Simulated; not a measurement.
# O on Ag(111): change of the work function

How does O on the fcc site change the work function of Ag(111) as the layer fills?

Method: plane-wave DFT, PBE, built-in PAW.

## 1. The starting structure

The cell holds 4 atoms: 4 Ag. Cell: a = 2.892 Å, b = 2.892 Å, c = 25.084 Å, α = 90.0°, β = 90.0°, γ = 60.0°. Vacuum lies along c.

## 2. The clean slab

The bare slab comes first, as the zero from which every change is counted. The two lowest layers are held at bulk places and the upper ones relax. The dipole correction removes the false field that a one-sided slab makes across the periodic vacuum, so each face gets a flat vacuum level of its own.

The input, input.yaml:

```yaml
crystal:
  lattice:
    - [2.8920667351, 0.0, 0.0]
    - [1.4460333675, 2.504603262, 0.0]
    - [0.0, 0.0, 25.084087803]
  atoms:
    - { symbol: Ag, position: [0.0, 0.0, 0.3587931947] }
    - { symbol: Ag, position: [0.3333333333, 0.3333333333, 0.4529310649] }
    - { symbol: Ag, position: [0.6666666667, 0.6666666667, 0.5470689351] }
    - { symbol: Ag, position: [0.0, 0.0, 0.6412068053] }
kpoints:
  mp_grid: { grid: [12, 12, 1] }
hamiltonian:
  xc: pbe
scf:
  occupations: { method: fermi_dirac, width: 0.1 }
  convergence: { dr2_threshold: 1.0e-08 }
efield:
  axis: 3
  dipole_correction: true
  ramp_position: 0.97
  ramp_width: 0.06
relax:
  f_tol: 0.02
  max_steps: 60
  constraints: [{ sites: [0, 1] }]
output:
  write_potential: true
  write_density: true
  volumetric_format: npy
```

Started as:

```
dft run input.yaml --threads 8 --pin off --max-ram 16384MiB --backend cpu --events-out ev --progress --plain --runs-dir out
```

Numbers of over 12 decimals in the logs are rounded to 6 here.

What it wrote:

```text
Engine: dft, aarch64-unknown-linux-gnu
Pseudopotentials: kind: paw
Pseudopotential: Ag, paw, valence charge 19, recommended cutoff 420 eV (normal), Ag.paw
Functional definition: PBE
  parameter kappa = 0.804
  parameter beta = 0.066725
  exchange = pbe_x(kappa = kappa, mu = beta*pi^2/3)
  correlation = pbe_c(beta = beta)
Crystal: 4 atoms, lattice volume = 181.696 Å³
Basis set: ecut = 420 eV, 3551 PW (Γ), exchange–correlation on 40×40×360 points (8 copies of the dense FFT grid, shifted against one another)
Bands: 46, of which v1, the nominal top of the filled ones, is band 38 counted from 1 (37 counted from 0)
Symmetry: 6 space group operations
k-points: 19 of 144 (time reversal used)
Non-local potential: Ag, projectors of the file, l = 0: 3, l = 1: 2, l = 2: 2, l = 3: 1
PAW form: soft (Blöchl's): semilocal exchange-correlation on the pseudo side does not see the compensation charge
PAW one-centre angular grid: Ag, 590 points (default); XC on 64 Gauss nodes
Initial density: superposition of atomic densities (neutral atoms: chi_scale 0, normalization atom), corrected by the library's trained network
Initial wavefunctions: pseudopotential atomic-orbital guess
Functional: x = pbe(κ = 0.804, μ = 0.219515), c = pbe(β = 0.066725)
SCF iter   1: F=—  HF=-30361.536039 eV  |F-HF|=—  |Δ(HF+E_count)|=         —  Δρ=1.43e-3  dr2=2.13e-2  ethr=1.77e-3  p=0.000 e·Å  D=4.57e-14 V/Å  ΔV_dip=-0.00 eV  dr2_dipole=1.50e-9  V_vac-E_F(+/−)=4.39/4.39 eV  ⟨swp⟩=7.4  Hψ=3672  notcnv=0  defer=12
efield: sawtooth ramp at fractional position 0.9700 (set: `efield.ramp_position`, or a place that a band, a saddle search or an elastic batch's reference lends), width 0.0600; the density the first Hamiltonian is built on has a dipole p = 0.000 e·Å; the dipole correction subtracts the counter field D = 4.57e-14 V/Å, which shifts the + side's vacuum level by -0.00 eV against the − side's; the planar-averaged density in the ramp window peaks in size at 3.3e-6 e/Å³
preconditioner: auto → LDOS  [metal: Δε(μ)=0.132 eV  Ē_g=9.346 eV  σ=0.100 eV  W_gap=0.32  n_scr=18 (ndim 8)  ℏωp=18.3 eV  f_vac=0.583  D(μ)=0.82/eV (n_scr^D=6)  β→1.0]
SCF iter   2: F=—  HF=-30361.540492 eV  |F-HF|=—  |Δ(HF+E_count)|=   4.45e-3  Δρ=1.71e-3  dr2=1.09e-2  ethr=2.80e-5  p=-0.000 e·Å  D=-9.70e-6 V/Å  ΔV_dip=0.00 eV  dr2_dipole=2.61e-10  V_vac-E_F(+/−)=4.43/4.43 eV  ⟨swp⟩=2.2  Hψ=1740  notcnv=0  defer=25
SCF iter   3: F=—  HF=-30361.538908 eV  |F-HF|=—  |Δ(HF+E_count)|=   1.58e-3  Δρ=5.15e-4  dr2=3.96e-4  ethr=1.43e-5  p=-0.000 e·Å  D=-2.39e-6 V/Å  ΔV_dip=0.00 eV  dr2_dipole=6.32e-10  V_vac-E_F(+/−)=4.45/4.45 eV  ⟨swp⟩=2.0  Hψ=1312  notcnv=0  defer=25
SCF iter   4: F=—  HF=-30361.538833 eV  |F-HF|=—  |Δ(HF+E_count)|=   7.50e-5  Δρ=7.08e-5  dr2=1.22e-5  ethr=5.20e-7  p=-0.000 e·Å  D=-1.65e-6 V/Å  ΔV_dip=0.00 eV  dr2_dipole=2.20e-10  V_vac-E_F(+/−)=4.45/4.45 eV  ⟨swp⟩=3.2  Hψ=1672  notcnv=0  defer=25
SCF iter   5: F=—  HF=-30361.538835 eV  |F-HF|=—  |Δ(HF+E_count)|=   2.05e-6  Δρ=2.65e-5  dr2=1.77e-6  ethr=1.60e-8  p=-0.000 e·Å  D=-3.25e-8 V/Å  ΔV_dip=0.00 eV  dr2_dipole=1.39e-12  V_vac-E_F(+/−)=4.45/4.45 eV  ⟨swp⟩=2.6  Hψ=1527  notcnv=0  defer=25
SCF iter   6: F=—  HF=-30361.538866 eV  |F-HF|=—  |Δ(HF+E_count)|=   3.13e-5  Δρ=9.20e-6  dr2=1.40e-7  ethr=2.33e-9  p=0.000 e·Å  D=8.92e-8 V/Å  ΔV_dip=-0.00 eV  dr2_dipole=7.92e-13  V_vac-E_F(+/−)=4.46/4.46 eV  ⟨swp⟩=2.1  Hψ=1217  notcnv=0  defer=25
SCF iter   7: F=—  HF=-30361.538866 eV  |F-HF|=—  |Δ(HF+E_count)|=   3.56e-8  Δρ=3.14e-6  dr2=2.09e-8  ethr=1.84e-10  p=0.000 e·Å  D=4.32e-8 V/Å  ΔV_dip=-0.00 eV  dr2_dipole=3.28e-13  V_vac-E_F(+/−)=4.46/4.46 eV  ⟨swp⟩=2.5  Hψ=1587  notcnv=0  defer=25
SCF iter   8: F=-30361.538866 eV  HF=-30361.538866 eV  |F-HF|=2.69e-9  |Δ(HF+E_count)|=   5.46e-9  Δρ=6.78e-7  dr2=5.63e-10  ethr=1.32e-11  p=-0.000 e·Å  D=-3.40e-9 V/Å  ΔV_dip=0.00 eV  dr2_dipole=8.05e-15  V_vac-E_F(+/−)=4.46/4.46 eV  ⟨swp⟩=8.7  Hψ=5215  notcnv=0
SCF 1 converged in 8 iterations: F = -30361.538866 eV  dr2 = 5.63e-10
  greatest PAW one-centre occupation: 1.000 electrons in one spin orbital (limit 2), on the Ag atom at site 1 (counted from 0), in its partial waves of l = 0
relax step   1: F+E_penalty+E_count = -30361.53886649 eV  Δ(F+E_penalty+E_count) = +0.000e0 eV  max|allowed force component| = 1.394e-1 eV/Å  Δτ_max = 0.0000 Å  (8 SCF iters, accepted)
Initial density: handed on by an earlier stage of this run
Initial wavefunctions: those handed on with the density
iter 1 solved again at ethr=1.65e-5 eV; its pass at ethr=3.10e-3 eV (dr2=1.25e-2 eV) is discarded
SCF iter   1: F=—  HF=-30361.545702 eV  |F-HF|=—  |Δ(HF+E_count)|=         —  Δρ=2.56e-3  dr2=1.12e-2  ethr=1.65e-5  p=-0.000 e·Å  D=-2.37e-8 V/Å  ΔV_dip=0.00 eV  dr2_dipole=8.08e-5  V_vac-E_F(+/−)=4.45/4.45 eV  ⟨swp⟩=2.0  Hψ=3443  notcnv=0  defer=33
efield: sawtooth ramp at fractional position 0.9700 (set: `efield.ramp_position`, or a place that a band, a saddle search or an elastic batch's reference lends), width 0.0600; the density the first Hamiltonian is built on has a dipole p = -0.000 e·Å; the dipole correction subtracts the counter field D = -2.37e-8 V/Å, which shifts the + side's vacuum level by +0.00 eV against the − side's; the planar-averaged density in the ramp window peaks in size at 6.5e-7 e/Å³
preconditioner: auto → LDOS  [metal: Δε(μ)=0.209 eV  Ē_g=9.267 eV  σ=0.100 eV  W_gap=0.48  n_scr=18 (ndim 8)  ℏωp=18.3 eV  f_vac=0.579  D(μ)=0.92/eV (n_scr^D=6)  β→1.0]
SCF iter   2: F=—  HF=-30361.545717 eV  |F-HF|=—  |Δ(HF+E_count)|=   1.57e-5  Δρ=2.20e-3  dr2=1.62e-2  ethr=1.47e-5  p=0.001 e·Å  D=1.26e-3 V/Å  ΔV_dip=-0.03 eV  dr2_dipole=1.53e-3  V_vac-E_F(+/−)=4.40/4.43 eV  ⟨swp⟩=2.1  Hψ=1485  notcnv=0  defer=33
SCF iter   3: F=—  HF=-30361.542227 eV  |F-HF|=—  |Δ(HF+E_count)|=   3.49e-3  Δρ=4.16e-4  dr2=3.20e-4  ethr=1.47e-5  p=-0.002 e·Å  D=-1.87e-3 V/Å  ΔV_dip=0.05 eV  dr2_dipole=4.02e-5  V_vac-E_F(+/−)=4.49/4.44 eV  ⟨swp⟩=2.0  Hψ=1399  notcnv=0  defer=33
SCF iter   4: F=—  HF=-30361.542202 eV  |F-HF|=—  |Δ(HF+E_count)|=   2.52e-5  Δρ=2.30e-4  dr2=1.11e-4  ethr=4.21e-7  p=-0.001 e·Å  D=-1.01e-3 V/Å  ΔV_dip=0.03 eV  dr2_dipole=2.24e-7  V_vac-E_F(+/−)=4.47/4.44 eV  ⟨swp⟩=2.2  Hψ=1528  notcnv=0  defer=33
SCF iter   5: F=—  HF=-30361.542181 eV  |F-HF|=—  |Δ(HF+E_count)|=   2.10e-5  Δρ=3.25e-5  dr2=3.42e-6  ethr=1.46e-7  p=-0.001 e·Å  D=-1.14e-3 V/Å  ΔV_dip=0.03 eV  dr2_dipole=7.57e-7  V_vac-E_F(+/−)=4.47/4.44 eV  ⟨swp⟩=2.0  Hψ=1327  notcnv=0  defer=33
SCF iter   6: F=—  HF=-30361.542212 eV  |F-HF|=—  |Δ(HF+E_count)|=   3.13e-5  Δρ=1.26e-5  dr2=3.00e-7  ethr=4.51e-9  p=-0.001 e·Å  D=-1.17e-3 V/Å  ΔV_dip=0.03 eV  dr2_dipole=8.85e-9  V_vac-E_F(+/−)=4.47/4.44 eV  ⟨swp⟩=2.0  Hψ=1297  notcnv=0  defer=33
SCF iter   7: F=—  HF=-30361.542212 eV  |F-HF|=—  |Δ(HF+E_count)|=   9.45e-8  Δρ=3.85e-6  dr2=3.53e-8  ethr=3.94e-10  p=-0.001 e·Å  D=-1.17e-3 V/Å  ΔV_dip=0.03 eV  dr2_dipole=5.45e-12  V_vac-E_F(+/−)=4.47/4.44 eV  ⟨swp⟩=2.0  Hψ=1501  notcnv=0  defer=33
SCF iter   8: F=-30361.542212 eV  HF=-30361.542212 eV  |F-HF|=2.83e-9  |Δ(HF+E_count)|=   2.53e-8  Δρ=8.96e-7  dr2=1.21e-9  ethr=1.32e-11  p=-0.001 e·Å  D=-1.16e-3 V/Å  ΔV_dip=0.03 eV  dr2_dipole=2.80e-11  V_vac-E_F(+/−)=4.47/4.44 eV  ⟨swp⟩=9.0  Hψ=5307  notcnv=0
SCF 2 converged in 8 iterations: F = -30361.542212 eV  dr2 = 1.21e-9
relax step   2: F+E_penalty+E_count = -30361.54221217 eV  Δ(F+E_penalty+E_count) = -3.346e-3 eV  max|allowed force component| = 5.879e-2 eV/Å  Δτ_max = 0.1208 Å  (8 SCF iters, accepted)
SCF iter   1: F=—  HF=-30361.543974 eV  |F-HF|=—  |Δ(HF+E_count)|=         —  Δρ=9.71e-4  dr2=1.77e-3  ethr=2.01e-5  p=-0.001 e·Å  D=-1.16e-3 V/Å  ΔV_dip=0.03 eV  dr2_dipole=5.25e-5  V_vac-E_F(+/−)=4.48/4.45 eV  ⟨swp⟩=3.8  Hψ=2048  notcnv=0  defer=33
efield: sawtooth ramp at fractional position 0.9700 (set: `efield.ramp_position`, or a place that a band, a saddle search or an elastic batch's reference lends), width 0.0600; the density the first Hamiltonian is built on has a dipole p = -0.001 e·Å; the dipole correction subtracts the counter field D = -1.16e-3 V/Å, which shifts the + side's vacuum level by +0.03 eV against the − side's; the planar-averaged density in the ramp window peaks in size at 7.8e-7 e/Å³
preconditioner: auto → LDOS  [metal: Δε(μ)=0.206 eV  Ē_g=9.288 eV  σ=0.100 eV  W_gap=0.47  n_scr=18 (ndim 8)  ℏωp=18.3 eV  f_vac=0.581  D(μ)=0.89/eV (n_scr^D=6)  β→1.0]
SCF iter   2: F=—  HF=-30361.543994 eV  |F-HF|=—  |Δ(HF+E_count)|=   2.05e-5  Δρ=9.28e-4  dr2=2.53e-3  ethr=2.33e-6  p=-0.002 e·Å  D=-1.70e-3 V/Å  ΔV_dip=0.04 eV  dr2_dipole=3.84e-5  V_vac-E_F(+/−)=4.50/4.46 eV  ⟨swp⟩=2.7  Hψ=1897  notcnv=0  defer=33
SCF iter   3: F=—  HF=-30361.543426 eV  |F-HF|=—  |Δ(HF+E_count)|=   5.69e-4  Δρ=1.90e-4  dr2=6.10e-5  ethr=2.33e-6  p=-0.001 e·Å  D=-6.14e-4 V/Å  ΔV_dip=0.02 eV  dr2_dipole=4.87e-6  V_vac-E_F(+/−)=4.47/4.45 eV  ⟨swp⟩=2.0  Hψ=1396  notcnv=0  defer=33
SCF iter   4: F=—  HF=-30361.543415 eV  |F-HF|=—  |Δ(HF+E_count)|=   1.03e-5  Δρ=8.92e-5  dr2=1.40e-5  ethr=8.03e-8  p=-0.001 e·Å  D=-8.67e-4 V/Å  ΔV_dip=0.02 eV  dr2_dipole=8.61e-9  V_vac-E_F(+/−)=4.47/4.45 eV  ⟨swp⟩=2.5  Hψ=1546  notcnv=0  defer=33
SCF iter   5: F=—  HF=-30361.543440 eV  |F-HF|=—  |Δ(HF+E_count)|=   2.43e-5  Δρ=1.46e-5  dr2=9.75e-7  ethr=1.84e-8  p=-0.001 e·Å  D=-8.27e-4 V/Å  ΔV_dip=0.02 eV  dr2_dipole=2.55e-7  V_vac-E_F(+/−)=4.47/4.45 eV  ⟨swp⟩=2.0  Hψ=1332  notcnv=0  defer=33
SCF iter   6: F=—  HF=-30361.543462 eV  |F-HF|=—  |Δ(HF+E_count)|=   2.24e-5  Δρ=4.76e-6  dr2=6.33e-8  ethr=1.28e-9  p=-0.001 e·Å  D=-8.00e-4 V/Å  ΔV_dip=0.02 eV  dr2_dipole=9.71e-9  V_vac-E_F(+/−)=4.47/4.45 eV  ⟨swp⟩=2.0  Hψ=1200  notcnv=0  defer=33
SCF iter   7: F=—  HF=-30361.543462 eV  |F-HF|=—  |Δ(HF+E_count)|=   2.81e-8  Δρ=1.89e-6  dr2=1.05e-8  ethr=1.32e-11  p=-0.001 e·Å  D=-7.97e-4 V/Å  ΔV_dip=0.02 eV  dr2_dipole=1.91e-11  V_vac-E_F(+/−)=4.47/4.45 eV  ⟨swp⟩=9.1  Hψ=5612  notcnv=0
SCF iter   8: F=-30361.543462 eV  HF=-30361.543462 eV  |F-HF|=1.03e-9  |Δ(HF+E_count)|=   4.25e-9  Δρ=4.66e-7  dr2=2.72e-10  ethr=1.32e-11  p=-0.001 e·Å  D=-7.96e-4 V/Å  ΔV_dip=0.02 eV  dr2_dipole=3.69e-14  V_vac-E_F(+/−)=4.47/4.45 eV  ⟨swp⟩=8.2  Hψ=5047  notcnv=0
SCF 3 converged in 8 iterations: F = -30361.543462 eV  dr2 = 2.72e-10
relax step   3: F+E_penalty+E_count = -30361.54346218 eV  Δ(F+E_penalty+E_count) = -1.250e-3 eV  max|allowed force component| = 3.526e-3 eV/Å  Δτ_max = 0.0437 Å  (8 SCF iters, accepted)
NSCF: frozen V_eff on 19 k-points
the band table was solved once a step of the walk had ended and its energy, with any forces and stress, was formed, with the checks that follow a solve (4634 applications of the Hamiltonian). They found nothing against the state; the energy, forces and stress were not computed again (output.eigenvalues in the input reference)
SCF converged after 8 iterations
Free energy (F): -30361.543462 eV
Harris-Foulkes:  -30361.543462 eV  (|F-HF|=1.03e-9)
Internal energy: -30361.511446 eV  (E = F + TS)
E sigma→0 (E₀):  -30361.527454 eV
Entropy (-TS):   -0.032016 eV (-8.004 meV/atom)
Fermi energy:    3.774940 eV
Dipole field:    D = -0.000797 V/Å  (p = -0.000800 e·Å, saw-weighted, corrected)
Work function:   Φ+ = 4.4694 eV   Φ− = 4.4494 eV
Levels:          The Fermi level and band energies are counted from a zero that moves with the ramp; work functions are not
--- Per-component energies (eV) ---
  E_band       = -1960.547776
  E_kinetic    = 2109.099074
  E_local      = -128020.276629  (includes V_loc(G=0)·N_el)
  E_nonlocal   = 320.756909
  E_hartree    = 63107.808670
  E_xc         = -738.272181
  E_vxc        = -937.843934  (∫ρ·V_xc dr)
  E_paw        = -15609.056263  (= ΣΔE_a)
  E_vpaw       = -1647.903650  (= ΣTr[D̂ρ^β])
  E_aug_tail   = 0.001306  (compensation charges beyond the density's cutoff)
  E_efield     = 0.000000  (sawtooth field / dipole correction)
  E_vefield    = 0.001582  (∫n·V_field dr)
  E_ewald      = 48468.427667
  E_smearing   = -0.032016  (= −TS)
  E_closure    = -0.000000  (closes the sum)
  Σ components = -30361.543462   (vs F -30361.543462, Δ=0.00e0)
--- Forces (eV/Å), atoms counted from 1 ---
  atom   1  Ag    -0.00000000     0.00000000    -0.13252269
  atom   2  Ag     0.00000000    -0.00000000     0.12981901
  atom   3  Ag    -0.00000000    -0.00000000     0.00352624
  atom   4  Ag    -0.00000000     0.00000000    -0.00082131
  max |Σ_I F_I| component: 1.26e-6 eV/Å
--- Band table (eV; the first three rows and the last of 19) ---
  k-point 0: bands = [... 34 lower, 0.3804, 0.4880, 0.4880, 0.7234, 0.7234, 2.7357, 3.9494, 7.7601, ... 4 higher]
  k-point 1: bands = [... 34 lower, 0.3192, 0.4035, 0.4876, 0.7293, 1.0045, 3.0032, 4.3438, 7.8970, ... 4 higher]
  k-point 2: bands = [... 34 lower, 0.1786, 0.4121, 0.4831, 0.7430, 1.5725, 3.6517, 5.3129, 8.3086, ... 4 higher]
  k-point 18: bands = [... 34 lower, 0.6631, 0.6714, 7.1502, 7.3285, 7.3357, 8.0731, 8.0825, 8.4313, ... 4 higher]
--- Relaxed structure (3 steps of the walk, 3 accepted, 0 SCFs on fresh bases) ---
  F+E_penalty+E_count = -30361.54346218 eV   max|allowed force component| = 3.526e-3 eV/Å
  atoms:
    - { symbol: Ag, position: [0.0, 0.0, 0.3587931947] }
    - { symbol: Ag, position: [0.333333, 0.333333, 0.452931] }
    - { symbol: Ag, position: [0.666667, 0.666667, 0.548158] }
    - { symbol: Ag, position: [2.5445413035311312e-18, -1.1400015155984555e-18, 0.644283] }
```

The job ended after 6.2 s (8 threads of Arm Neoverse V2, shared host; peak memory 0.67 GiB; 41 s of CPU time).

Relaxation path:

```tsv
step	energy less that of the first step (eV)	largest force component (eV/Å)
1	0.0000	0.1394
2	-0.0033	0.0588
3	-0.0046	0.0035
```

Forces are held to the 6 operations that the run works with; a distortion that breaks them can't arise in this run.

The atoms that moved most (Å):

```tsv
atom	dx	dy	dz	length
Ag4	0.000	0.000	0.077	0.077
Ag3	0.000	0.000	0.027	0.027
```

Final coordinates:

```xyz
4
Lattice="2.8921 0.0000 0.0000 1.4460 2.5046 0.0000 0.0000 0.0000 25.0841" Properties=species:S:1:pos:R:3
Ag    0.0000    0.0000    9.0000
Ag    1.4460    0.8349   11.3614
Ag    2.8921    1.6697   13.7500
Ag    0.0000    0.0000   16.1612
```

Numbers from this step:

```yaml
energy_at_zero_smearing: -30361.5275 eV
work_function_upper_face: 4.469 eV
dipole_along_the_normal: -8.00e-4 e·Å
```

Running mean over 2.361 Å of the planar mean; the ramp of the sawtooth is left out. The electron's electrostatic potential energy less the Fermi level by z:

```tsv
z (Å)	electron's electrostatic potential energy less the Fermi level (eV)
4	4.45
5	4.44
6	4.38
7	3.48
8	-2.25
9	-5.85
10	-6.03
11	-6.05
12	-5.92
13	-5.89
14	-5.97
15	-5.68
16	-5.86
17	-3.28
18	2.97
19	4.36
20	4.46
21	4.47
22	4.47
```

The relaxation took 3 steps and lowered the energy by 0.0046 eV; the largest force on the free atoms ends at 0.0035 eV/Å.

The work function of the upper face is 4.47 eV.

(Continued in part 2 of 4.)

[Logs are printed without paths, hosts, clocks, repeated set-up lines and the standing remarks that a program may print on its own settings, such as how far it seeks lower states.]

[Hosts, paths, dates, database ids (printed as entryN), source tags and the programs' standing remarks are cut or masked in the printed files.]

[Maps of the electrostatic potential energy from the program leave out the sawtooth potential of an applied field or a dipole correction, so their vacuum need not be flat; planar profiles and work functions include it.]
